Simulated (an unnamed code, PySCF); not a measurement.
AlF, triplet, geometry from GFN2-xTB (such geometries of metal compounds can be far from the true shape) (the spin is typed, not shown lowest). Base run: BLYP/def2-SVP (PySCF).

PySCF was given this input:
```python
from pyscf import gto, scf, dft

mol = gto.M(
    atom='''
Al   -0.000000   -0.000000   -0.688634
F     0.000000    0.000000    0.994694
''',
    basis='def2-svp',
    charge=0,
    spin=2,
    verbose=4,
)

mf = dft.UKS(mol)
mf.xc = 'blyp'
mf.kernel()
```

The same geometry, method and basis name were run in the unnamed code and PySCF, at each program's defaults and at the settings that a row names. The base is PySCF at its defaults. Differences at the defaults can come from grids, fitting, cores and function types together.

```
code and settings                                                               ΔE vs base (mEh)  basis functions      E (Eh)  SCF cycles  dipole (D)
------------------------------------------------------------------------------  ----------------  ---------------  ----------  ----------  ----------
PySCF, defaults (exact integrals, its default grid, spherical functions)                   0.000               32  -342.04363           9        2.08
unnamed code, defaults (factorised integrals, its default grid, spherical functions)             0.004               32  -342.04363           -           -
PySCF, density fitting with def2-universal-jkfit                                          -0.038               32  -342.04367           9        2.08
PySCF, fine grid                                                                           0.005               32  -342.04363           9        2.08
unnamed code, high accuracy                                                                      0.004               32  -342.04363           -           -
```

Open shells are given as the SCF converged; they aren't shown to be the lowest states, and a large step between rows can be another state.
